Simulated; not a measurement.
# Which site? a vacancy of O in a frame of glassy nearly rigid 77ZrO2-23SiO2 (mol %) from 1800 K (90 atoms), part 2 of 4

Aim: make a vacancy of O at several sites of a frame of glassy nearly rigid 77ZrO2-23SiO2 (mol %) from 1800 K (90 atoms), relax each, and compare their energies.

Kohn-Sham DFT, PBE, PAW (set soft_1), plane waves.

The cell: 23 Zr, 7 Si and 60 O. The network of bonds at the start is that of the classical potential that made the cell. Sampling is at Γ alone, for a cell whose shortest periodic width is 11 Å.

So far. Step 2 (Single point at the start): The r.m.s. force at the start is 1.9 eV/Å. Step 3 (Relaxation): The relaxation converged after 13 steps, 18.1 eV below its start, with a largest force component of 0.034 eV/Å.

### 4. Single point at the relaxed geometry

One more single point at the end of the walk gives the fuller output and checks the residual forces.

input.yaml

```yaml
crystal:
  lattice:
    - [10.716, 0.0, 0.0]
    - [0.0, 10.716, 0.0]
    - [0.0, 0.0, 10.716]
  atoms:
    - { symbol: Zr, position: [0.18174, 0.82742, 0.31939] }
    - { symbol: Zr, position: [0.99405, 0.33526, 0.42042] }
    - { symbol: Zr, position: [0.29741, 0.66075, 0.62771] }
    - { symbol: Zr, position: [0.4718, 0.80119, 0.40414] }
    - { symbol: Zr, position: [0.11564, 0.12127, 0.21606] }
    - { symbol: Zr, position: [0.69274, 0.71711, 0.63108] }
    [... 78 atom lines left out ...]
    - { symbol: O, position: [0.3082, 0.96516, 0.98872] }
    - { symbol: O, position: [0.98344, 0.46378, 0.0307] }
    - { symbol: O, position: [0.24962, 0.10892, 0.5914] }
    - { symbol: O, position: [0.59758, 0.61737, 0.78374] }
    - { symbol: O, position: [0.41145, 0.08149, 0.77674] }
    - { symbol: O, position: [0.125, 0.14201, 0.86248] }
kpoints:
  mp_grid: { grid: [1, 1, 1] }
hamiltonian:
  xc: pbe
  pseudopotentials: { kind: paw, paw: { folder: soft_1 } }
scf:
  occupations: { method: fermi_dirac, width: 0.155 }
output:
  forces: true
  stress: true
  populations: true
  dos:
    method: { smearing: { sigma: 0.15 } }
    de: 0.1
    projected: { site_lists: { O: [O], Si: [Si], Zr: [Zr] } }
  eigenvalues: true
  write_density: true
  write_potential: true
  volumetric_format: npy
  elf: true
```

On the command line:

```console
$ dft run input.yaml --threads 4 --pin off --max-ram 8192MiB --backend cpu --events-out ev --progress --plain --runs-dir out
```

Numbers of over 12 decimals in the logs are rounded to 6 here.

The log of the run:

```text
[...]
Crystal: 90 atoms, lattice volume = 1230.547 Å³
Basis set: ecut = 420 eV, 23871 PW (Γ), exchange–correlation on 144×144×144 points (8 copies of the dense FFT grid, shifted against one another)
Bands: 430, of which v1, the nominal top of the filled ones, is band 332 counted from 1 (331 counted from 0)
Symmetry: 1 space group operations
[...]
k-points: 1
[...]
SCF iter   1: F=—  HF=-134885.126256 eV  |F-HF|=—  |Δ(HF+E_count)|=         —  Δρ=6.65e-2  dr2=1.19e2  ethr=3.10e-3  ⟨swp⟩=6.0  Hψ=1611  notcnv=0
[...]
SCF iter  15: F=-134858.333699 eV  HF=-134858.333699 eV  |F-HF|=2.61e-8  |Δ(HF+E_count)|=   6.27e-8  Δρ=2.29e-6  dr2=5.98e-8  ethr=1.51e-11  ⟨swp⟩=8.0  Hψ=2462  notcnv=0
SCF 1 converged in 15 iterations: F = -134858.333699 eV  dr2 = 5.98e-8
[...]
SCF converged after 15 iterations
Free energy (F): -134858.333699 eV
[...]
Internal energy: -134858.333537 eV  (E = F + TS)
E sigma→0 (E₀):  -134858.333618 eV
Entropy (-TS):   -0.000162 eV (-0.002 meV/atom)
Fermi energy:    8.645535 eV
[...]
--- Forces (eV/Å), atoms counted from 1 ---
  atom   1  Zr     0.00026434    -0.00613378    -0.00923047
  atom   2  Zr    -0.00091609    -0.00861176    -0.02759552
  atom   3  Zr     0.00588617     0.00797773    -0.00197805
  atom   4  Zr     0.00094855    -0.00852365    -0.01485020
  atom   5  Zr     0.03392162    -0.01108254    -0.01564767
  atom   6  Zr    -0.00173814     0.00269156     0.00110199
  atom   7  Zr    -0.00325239     0.00719749     0.00928691
  atom   8  Zr    -0.00014088    -0.00987135     0.01164285
  atom   9  Zr    -0.00850754     0.00432206     0.00437725
  atom  10  Zr     0.00167699    -0.00441026     0.00125098
  atom  11  Zr    -0.00140228     0.00333391     0.01198895
  atom  12  Zr    -0.01416324    -0.01235119    -0.00387560
  atom  13  Zr     0.00477318     0.00192618     0.00035683
  atom  14  Zr     0.01248989    -0.00095018     0.00768634
[...]
atom  89  O      0.00020164    -0.00396211     0.00126455
  atom  90  O      0.00831235    -0.00665791    -0.00584471
  max |Σ_I F_I| component: 8.83e-5 eV/Å
--- Stress (GPa, compression-positive) ---
       -0.723970       1.044882       2.402345
        1.044882      -0.465637       0.310445
        2.402344       0.310445      -1.748868
  P = ⅓ Tr σ = -0.9795 GPa (-9.795 kbar)
--- Band table (eV) ---
[...]
--- Löwdin populations: 90 sites ---
  site symbol       q [e]
     0     Zr     10.5216
     1     Zr     10.4555
     2     Zr     10.4368
[...]
89      O      6.6286
  spilling = 0.005842 (of n_electrons = 664.000000)
```

Run time: 21 s. Hardware: 4 threads of Intel Xeon Platinum 8375C at 2.90GHz (Ice Lake), shared host; peak memory 1.9 GiB; 77 s of CPU time.

Read from the output:

| Item | Value |
| --- | --- |
| free energy | -134858.3337 eV |
| free energy per atom | -1498.4259 eV/atom |
| SCF cycles | 15 |
| pressure | -0.9795 GPa |
| r.m.s. force component | 0.00785 eV/Å |
| longest force | 0.03897 eV/Å |
| Fermi energy | 8.646 eV |
| gap (highest filled to lowest empty level) | 3.756 eV |
| spilling of the projection | 0.005842 |

Löwdin charges by element and coordination (they lack the spilled electrons, 0.043 e an atom on average):

| element | coordination | atoms | mean charge (e) | spread | least | most |
| --- | --- | --- | --- | --- | --- | --- |
| O | all | 60 | -0.702 | 0.0438 | -0.775 | -0.584 |
| O | 2 | 15 | -0.678 | 0.0591 | -0.758 | -0.584 |
| O | 3 | 41 | -0.710 | 0.034 | -0.775 | -0.643 |
| O | 4 | 4 | -0.714 | 0.0317 | -0.768 | -0.691 |
| Si | all | 7 | 1.61 | 0.0244 | 1.58 | 1.66 |
| Zr | all | 23 | 1.51 | 0.0306 | 1.46 | 1.56 |
| Zr | 5 | 4 | 1.52 | 0.0261 | 1.48 | 1.55 |
| Zr | 6 | 13 | 1.51 | 0.0335 | 1.46 | 1.56 |
| Zr | 7 | 5 | 1.50 | 0.0142 | 1.47 | 1.52 |
| Zr | 8 | 1 | 1.55 | 0 | 1.55 | 1.55 |

Density of states as counts of states in windows of 1 eV (from the Fermi level), total and the larger projections:

| from (eV) | to (eV) | total | O p | Zr d | O s |
| --- | --- | --- | --- | --- | --- |
| -18 | -17 | 45.7 | 0.1 | 4.0 | 37.5 |
| -17 | -16 | 5.7 | 0.0 | 0.4 | 4.8 |
| -16 | -11 | 0.0 | 0.0 | 0.0 | 0.0 |
| -11 | -10 | 1.5 | 1.0 | 0.0 | 0.1 |
| -10 | -9 | 2.2 | 1.4 | 0.1 | 0.1 |
| -9 | -8 | 8.4 | 5.3 | 0.6 | 0.8 |
| -8 | -7 | 5.8 | 4.1 | 0.5 | 0.3 |
| -7 | -6 | 35.5 | 25.7 | 4.8 | 0.6 |
| -6 | -5 | 65.0 | 47.8 | 13.3 | 0.6 |
| -5 | -4 | 76.8 | 61.5 | 11.2 | 0.8 |
| -4 | -3 | 83.7 | 73.0 | 7.2 | 0.7 |
| -3 | -2 | 75.4 | 69.9 | 3.5 | 0.4 |
| -2 | -1 | 5.6 | 5.3 | 0.2 | 0.0 |
| -1 | 1 | 0.0 | 0.0 | 0.0 | 0.0 |
| 1 | 2 | 4.5 | 0.5 | 3.7 | 0.1 |
| 2 | 3 | 53.3 | 5.6 | 44.0 | 0.9 |
| 3 | 4 | 56.5 | 8.0 | 42.7 | 1.6 |
| 4 | 5 | 47.9 | 8.1 | 31.5 | 2.6 |

Between -26 and -18 eV lie 69 more states.

The stored curve holds about 480 of the 664 electrons; the rest, give or take the few that broadening carries across the Fermi level, lie in deeper levels below its range.

The levels nearest the highest filled one (over half full), pooled over k-points and spins:

| level less the highest filled one (eV) | occupation |
| --- | --- |
| -0.232 | 2 |
| -0.225 | 2 |
| -0.163 | 2 |
| -0.125 | 2 |
| -0.0956 | 2 |
| 0 | 2 |
| 3.76 | 0 |
| 3.80 | 0 |
| 3.91 | 0 |
| 3.98 | 0 |
| 4.02 | 0 |
| 4.14 | 0 |

Electrostatic potential energy in the bc plane at fractional x = 0.710, with atoms of Zr and Si and O within 0.2 Å of it. With pseudopotentials it is smooth inside the atoms' cores, unlike the true potential.

Ten even steps from '0' (-42 eV) to '9' (14 eV), each cell a mean:
```
899999999999999621499999998888
689999999999987545899999986434
378999999998873334799999973000
168668999997752643799999861000
476226999999974335899999974100
787547999999987678898889987656
999888899999999999886557899888
999888889999999999851003789999
999988889999999998730000589999
997679999999999999840002689999
973138999999989999875346899999
962138999998656886688888789999
666689999985332564589996458876
025899999984364377899997568741
003799999986333689999999898610
004799999998547899999999998620
357789999994115999999999999864
885237999995125999999999999988
984115999998668999988888899999
997558999999888889987766789999
999999999999877789987532579999
999999999999887889987533579999
999999999999988876898766788999
999999999999999622489888888999
```
Columns run along b (10.7 Å; values clipped at the 3rd and 97th percentile), rows up along c (10.7 Å). Atoms in or near the plane, at fractional coordinates: Zr at (0.72, 0.63), Zr at (0.94, 0.85), Zr at (0.00, 0.38), Si at (0.52, 0.85), Si at (0.44, 0.43), O at (0.57, 0.99), O at (0.10, 0.53), O at (0.12, 0.23), O at (0.42, 0.28).

ELF in the bc plane at fractional x = 0.710, with atoms of Zr and Si and O within 0.2 Å of it. It is the smooth field of the valence electrons, not physical close to the nuclei.

Ten even steps from '0' (0.01) to '9' (0.82), each cell a mean:
```
000000000011115987994001344311
301221000366523899851000012566
824776201699872355310001017879
737999511699983321210023228737
549889720378752222220134314899
148999620133222432110123211243
025664200000002331102432111100
000111000000001111049986101100
123321000000000000179569400000
479985200000000011159888300001
798799400121111257534553233102
598799401343212589972126887301
347997201344212799993169998313
874353000232132699972169997269
587100000024553345530036762387
795122100158998410000001210288
644798400389779710123210000036
159899720399779711477630000000
289679720168987302799631001100
179998510013321002687433200100
036774100100012100232467510000
001210012320011233201477423320
000000013320003799841233257752
000000001000016987993001367642
```
Columns run along b (10.7 Å), rows up along c (10.7 Å). Atoms in or near the plane, at fractional coordinates: Zr at (0.72, 0.63), Zr at (0.94, 0.85), Zr at (0.00, 0.38), Si at (0.52, 0.85), Si at (0.44, 0.43), O at (0.57, 0.99), O at (0.10, 0.53), O at (0.12, 0.23), O at (0.42, 0.28).

The highest filled and lowest empty levels differ by 3.76 eV (at Γ alone); a semilocal functional tends to put such gaps too low. In a disordered cell it changes from sample to sample, and tail or defect levels can set it. Mean Löwdin charges: O -0.70, Si +1.61, Zr +1.51 e (they miss 0.58 % of the electrons, so they add up to more than the cell's charge). The largest share in the top eV of filled states is O p (94 % of the projected weight), and in the lowest eV of empty states Zr d (84 % of the projected weight).

### 5. Vacancy of O, site O83

The site has 2 bonded neighbours (Si2) at 1.61 Å on average, by cutoffs that count no bonds between two metal atoms or like ions. The change is made in the relaxed cell and the atoms are relaxed again, with spin allowed.

input.yaml

```yaml
crystal:
  lattice:
    - [10.716, 0.0, 0.0]
    - [0.0, 10.716, 0.0]
    - [0.0, 0.0, 10.716]
  atoms:
    [... atom lines 1 to 79 left out ...]
    - { symbol: O, position: [0.70975, 0.42184, 0.28249] }
    - { symbol: O, position: [0.09798, 0.94339, 0.63933] }
    - { symbol: O, position: [0.87683, 0.77092, 0.5643] }
    - { symbol: O, position: [0.49411, 0.98939, 0.45899] }
    - { symbol: O, position: [0.3082, 0.96516, 0.98872] }
    - { symbol: O, position: [0.98344, 0.46378, 0.0307] }
    - { symbol: O, position: [0.24962, 0.10892, 0.5914] }
    [... atom lines 87 to 89 left out ...]
magnetization:
  spin_polarized: true
kpoints:
  mp_grid: { grid: [1, 1, 1] }
hamiltonian:
  xc: pbe
  pseudopotentials: { kind: paw, paw: { folder: soft_1 } }
scf:
  occupations: { method: fermi_dirac, width: 0.025 }
  lower_state_search: "off"
output:
  forces: true
  eigenvalues: true
relax:
  f_tol: 0.05
  max_steps: 90
```

The log of the run:

```text
[...]
Crystal: 89 atoms, lattice volume = 1230.547 Å³
Basis set: ecut = 420 eV, 23871 PW (Γ), exchange–correlation on 144×144×144 points (8 copies of the dense FFT grid, shifted against one another)
Bands: 419, of which v1, the nominal top of the filled ones, is band 329 counted from 1 (328 counted from 0)
Symmetry: 1 space group operations
[...]
k-points: 1
[...]
Starting moments: Σ|m| = 1.2 μB on 2 of 89 sites
[...]
SCF iter   1: F=—  HF=-134312.576181 eV  |F-HF|=—  |Δ(HF+E_count)|=         —  Δρ=3.39e-2 (↑3.39e-2 ↓3.32e-2)  dr2=1.35e2  dr2_m=6.38e-2  M=0.001 μB ∫|m|=0.244 μB  β_m=0.30  ethr=3.10e-3  ⟨swp⟩=6.0  Hψ=2896  notcnv=0  defer=104
[...]
spin=Collinear: Resta preconditioning applied to the charge; magnetization (m = ρ↑ − ρ↓) channel mixes plain (no charge-response kernel on spin).
SCF iter   2: F=—  HF=-134297.108614 eV  |F-HF|=—  |Δ(HF+E_count)|=    1.55e1  Δρ=2.21e-2 (↑2.21e-2 ↓2.20e-2)  dr2=4.27e1  dr2_m=3.20e-2  M=0.000 μB ∫|m|=0.194 μB  β_m=0.30  ethr=3.10e-3  ⟨swp⟩=2.0  Hψ=1357  notcnv=0  defer=142
[...]
SCF iter   6: F=—  HF=-134287.316698 eV  |F-HF|=—  |Δ(HF+E_count)|=   1.10e-1  Δρ=1.17e-3 (↑1.15e-3 ↓1.17e-3)  dr2=6.24e-2  dr2_m=2.38e-3  M=0.000 μB ∫|m|=0.070 μB  β_m=0.30  ethr=7.15e-5  ⟨swp⟩=3.5  Hψ=1190  notcnv=0  defer=170
[...]
spin-set hold released at iteration 6 (site moments contracting): the magnetisation degrees of freedom join the quasi-Newton model from the next iteration; the mixer history was flushed
SCF iter   7: F=—  HF=-134287.336468 eV  |F-HF|=—  |Δ(HF+E_count)|=   1.98e-2  Δρ=8.59e-4 (↑8.36e-4 ↓8.59e-4)  dr2=3.97e-2  dr2_m=1.32e-3  M=0.000 μB ∫|m|=0.055 μB  β_m=0.65  ethr=9.48e-6  ⟨swp⟩=1.0  Hψ=753  notcnv=0  defer=170
[...]
SCF iter  12: F=-134287.386872 eV  HF=-134287.386870 eV  |F-HF|=2.49e-6  |Δ(HF+E_count)|=   2.67e-5  Δρ=1.35e-5 (↑1.35e-5 ↓1.10e-5)  dr2=8.22e-6  dr2_m=1.86e-7  M=0.000 μB ∫|m|=0.001 μB  ethr=4.35e-9  ⟨swp⟩=4.0  Hψ=2596  notcnv=0
WARN: the starting moments were not kept: the SCF closed with an absolute magnetisation of 5.5e-4 μB, where they sum to 1.2 μB in size (2 sites). That is at most 0.1 of that sum. Measured as dr2_m measures the in/out step, that magnetisation stands 2.9e-8 eV from none, [...]
SCF 1 converged in 12 iterations: F = -134287.386872 eV  dr2 = 8.22e-6
[...]
relax step   1: F+E_penalty+E_count = -134287.38687205 eV  Δ(F+E_penalty+E_count) = +0.000e0 eV  max|allowed force component| = 2.576e0 eV/Å  Δτ_max = 0.0000 Å  (12 SCF iters, dr2 threshold 6.25e-5 eV, accepted)
[... from here on, the SCF cycles and remarks between the steps are left out ...]
relax step   2: F+E_penalty+E_count = -134288.10883997 eV  Δ(F+E_penalty+E_count) = -7.220e-1 eV  max|allowed force component| = 1.506e0 eV/Å  Δτ_max = 0.1945 Å  (6 SCF iters, dr2 threshold 1.00e-4 eV, accepted)
relax step   3: F+E_penalty+E_count = -134288.43776721 eV  Δ(F+E_penalty+E_count) = -3.289e-1 eV  max|allowed force component| = 6.337e-1 eV/Å  Δτ_max = 0.1982 Å  (6 SCF iters, dr2 threshold 1.00e-4 eV, accepted)
relax step   4: F+E_penalty+E_count = -134288.51183415 eV  Δ(F+E_penalty+E_count) = -7.407e-2 eV  max|allowed force component| = 2.910e-1 eV/Å  Δτ_max = 0.0884 Å  (6 SCF iters, dr2 threshold 7.11e-5 eV, accepted)
relax step   5: F+E_penalty+E_count = -134288.54025683 eV  Δ(F+E_penalty+E_count) = -2.842e-2 eV  max|allowed force component| = 1.729e-1 eV/Å  Δτ_max = 0.0437 Å  (6 SCF iters, dr2 threshold 1.50e-5 eV, accepted)
relax step   6: F+E_penalty+E_count = -134288.55294932 eV  Δ(F+E_penalty+E_count) = -1.269e-2 eV  max|allowed force component| = 1.215e-1 eV/Å  Δτ_max = 0.0172 Å  (6 SCF iters, dr2 threshold 6.30e-6 eV, accepted)
relax step   7: F+E_penalty+E_count = -134288.56232967 eV  Δ(F+E_penalty+E_count) = -9.380e-3 eV  max|allowed force component| = 9.075e-2 eV/Å  Δτ_max = 0.0207 Å  (6 SCF iters, dr2 threshold 5.22e-6 eV, accepted)
relax step   8: F+E_penalty+E_count = -134288.57155960 eV  Δ(F+E_penalty+E_count) = -9.230e-3 eV  max|allowed force component| = 3.398e-1 eV/Å  Δτ_max = 0.2000 Å  (9 SCF iters, dr2 threshold 4.07e-6 eV, accepted)
relax step   9: F+E_penalty+E_count = -134288.61765225 eV  Δ(F+E_penalty+E_count) = -4.609e-2 eV  max|allowed force component| = 2.230e-1 eV/Å  Δτ_max = 0.2000 Å  (6 SCF iters, dr2 threshold 6.44e-5 eV, accepted)
relax step  10: F+E_penalty+E_count = -134288.64095862 eV  Δ(F+E_penalty+E_count) = -2.331e-2 eV  max|allowed force component| = 3.068e-1 eV/Å  Δτ_max = 0.1901 Å  (7 SCF iters, dr2 threshold 2.14e-5 eV, accepted)
relax step  11: F+E_penalty+E_count = -134288.63591035 eV  Δ(F+E_penalty+E_count) = +5.048e-3 eV  max|allowed force component| = 2.729e-1 eV/Å  Δτ_max = 0.2000 Å  (7 SCF iters, dr2 threshold 4.05e-5 eV, rejected (line search))
relax step  12: F+E_penalty+E_count = -134288.68746416 eV  Δ(F+E_penalty+E_count) = -4.651e-2 eV  max|allowed force component| = 1.792e-1 eV/Å  Δτ_max = 0.0986 Å  (10 SCF iters, accepted)
relax step  13: F+E_penalty+E_count = -134288.70938995 eV  Δ(F+E_penalty+E_count) = -2.193e-2 eV  max|allowed force component| = 1.277e-1 eV/Å  Δτ_max = 0.1000 Å  (7 SCF iters, dr2 threshold 1.09e-5 eV, accepted)
relax step  14: F+E_penalty+E_count = -134288.74011365 eV  Δ(F+E_penalty+E_count) = -3.072e-2 eV  max|allowed force component| = 1.279e-1 eV/Å  Δτ_max = 0.1500 Å  (7 SCF iters, dr2 threshold 5.56e-6 eV, accepted)
relax step  15: F+E_penalty+E_count = -134288.75063920 eV  Δ(F+E_penalty+E_count) = -1.053e-2 eV  max|allowed force component| = 3.960e-1 eV/Å  Δτ_max = 0.1415 Å  (7 SCF iters, dr2 threshold 8.31e-6 eV, accepted)
relax step  16: F+E_penalty+E_count = -134288.78848983 eV  Δ(F+E_penalty+E_count) = -3.785e-2 eV  max|allowed force component| = 2.611e-1 eV/Å  Δτ_max = 0.0757 Å  (5 SCF iters, dr2 threshold 1.00e-4 eV, accepted)
relax step  17: F+E_penalty+E_count = -134288.86128410 eV  Δ(F+E_penalty+E_count) = -7.279e-2 eV  max|allowed force component| = 1.565e-1 eV/Å  Δτ_max = 0.2000 Å  (7 SCF iters, dr2 threshold 2.96e-5 eV, accepted)
relax step  18: F+E_penalty+E_count = -134288.87652577 eV  Δ(F+E_penalty+E_count) = -1.524e-2 eV  max|allowed force component| = 2.398e-1 eV/Å  Δτ_max = 0.1720 Å  (7 SCF iters, dr2 threshold 8.81e-6 eV, accepted)
relax step  19: F+E_penalty+E_count = -134288.88723945 eV  Δ(F+E_penalty+E_count) = -1.071e-2 eV  max|allowed force component| = 1.506e-1 eV/Å  Δτ_max = 0.0586 Å  (6 SCF iters, dr2 threshold 2.07e-5 eV, accepted)
relax step  20: F+E_penalty+E_count = -134288.77483397 eV  Δ(F+E_penalty+E_count) = +1.124e-1 eV  max|allowed force component| = 3.793e-1 eV/Å  Δτ_max = 0.2000 Å  (8 SCF iters, dr2 threshold 8.95e-6 eV, rejected (line search))
relax step  21: F+E_penalty+E_count = -134288.88681758 eV  Δ(F+E_penalty+E_count) = +4.219e-4 eV  max|allowed force component| = 1.540e-1 eV/Å  Δτ_max = 0.0750 Å  (10 SCF iters, rejected (line search))
relax step  22: F+E_penalty+E_count = -134288.89591219 eV  Δ(F+E_penalty+E_count) = -8.673e-3 eV  max|allowed force component| = 2.981e-2 eV/Å  Δτ_max = 0.0375 Å  (9 SCF iters, accepted)
SCF converged after 9 iterations
Magnetization: 0.0000 μB (329.0000 up, 329.0000 down)
Absolute magnetization: 0.0000 μB (∫|ρ↑−ρ↓|, with the PAW one-centre terms)
[...]
Per-site moments (μB) at R_I (Å): [(-1.8314330105280631e-9, 0.821769), (-1.981769341431662e-9, 0.805290), (2.412437957502378e-9, 0.805669), (5.265414943518058e-10, 0.867269), (9.776913056365464e-10, 0.830175), [...]
Free energy (F): -134288.895912 eV
[...]
Internal energy: -134288.895912 eV  (E = F + TS)
E sigma→0 (E₀):  -134288.895912 eV
Fermi energy:    8.551567 eV
[...]
--- Forces (eV/Å), atoms counted from 1 ---
  atom   1  Zr    -0.00745805     0.00404061    -0.00212767
  atom   2  Zr    -0.00068754     0.00589062    -0.00309139
  atom   3  Zr     0.01028386    -0.01992406     0.00083529
  atom   4  Zr     0.01288174     0.00917159    -0.00278708
  atom   5  Zr    -0.00588450    -0.00112480    -0.00952928
  atom   6  Zr    -0.00109635    -0.00461354    -0.00663154
  atom   7  Zr     0.00084618     0.00191224     0.00507328
  atom   8  Zr    -0.00093271    -0.00680345     0.01226682
  atom   9  Zr     0.00551390     0.00484034    -0.00363344
  atom  10  Zr    -0.00010003     0.00132401     0.00282520
  atom  11  Zr     0.00380218     0.00405850     0.00305676
  atom  12  Zr    -0.00113512    -0.01426493     0.00050630
  atom  13  Zr     0.00644959    -0.00058855     0.00526017
  atom  14  Zr    -0.00465926     0.01506388    -0.00131090
[...]
atom  88  O     -0.00284351    -0.00263656     0.00150933
  atom  89  O      0.01049095    -0.01274054    -0.00932520
  max |Σ_I F_I| component: 7.08e-5 eV/Å
--- Band table (eV) ---
[...]
--- Relaxed structure (22 steps of the walk, 19 accepted, 0 SCFs on fresh bases) ---
  F+E_penalty+E_count = -134288.89591219 eV   max|allowed force component| = 2.981e-2 eV/Å
  atoms:
    - { symbol: Zr, position: [0.169087, 0.813251, 0.302213] }
    - { symbol: Zr, position: [0.997573, 0.336812, 0.429663] }
    - { symbol: Zr, position: [0.327320, 0.652128, 0.606920] }
    - { symbol: Zr, position: [0.473415, 0.806412, 0.387732] }
[...]
- { symbol: O, position: [0.135045, 0.128324, 0.873960] }
```

The job ended after 6 min (4 threads; peak memory 2.9 GiB; 23 min of CPU time).

The program notes that starting moments were not kept.

The relaxation converged after 22 steps, 1.51 eV below its start, with a largest force component of 0.030 eV/Å.

The surroundings of the place of the removed atom, after relaxation: 11 atoms, nearest first, with positions taken from that point. Atoms keep their numbers of the cell before the removal, where the removed atom was number 83.

| atom | x | y | z | distance (Å) | bonds |
| --- | --- | --- | --- | --- | --- |
| Si24 | -0.86 | -0.63 | 0.34 | 1.12 | 4 |
| Si28 | 1.37 | 0.00 | -0.47 | 1.45 | 4 |
| O59 | -2.03 | 0.48 | 0.53 | 2.15 | 2 |
| O60 | 1.73 | 1.55 | 0.00 | 2.32 | 3 |
| O41 | -0.68 | -1.68 | 1.64 | 2.44 | 3 |
| O44 | -1.56 | -1.89 | -0.65 | 2.54 | 3 |
| O80 | 1.44 | -0.16 | -2.10 | 2.55 | 2 |
| O74 | 2.59 | -0.97 | 0.17 | 2.77 | 3 |
| O39 | -0.83 | 2.88 | 0.80 | 3.10 | 3 |
| O65 | -2.00 | -0.49 | -2.80 | 3.47 | 2 |
| O70 | -0.52 | 2.43 | -2.42 | 3.47 | 3 |

The column of bonds counts only the pairs O-Zr within 3.02 Å, O-Si within 2.12 Å, Si-Si within 2.51 Å; other neighbours, such as metal atoms beside each other in a compound, aren't counted, and periodic images can show an atom twice.

The largest move is 0.81 Å, by O46.

[end of part 2 of 4]

[Logs are printed without paths, hosts, clocks, repeated set-up lines and the standing remarks that a program may print on its own settings, such as how far it seeks lower states.]

[Hosts, paths, dates, database ids (printed as entryN), source tags and the programs' standing remarks are cut or masked in the printed files.]
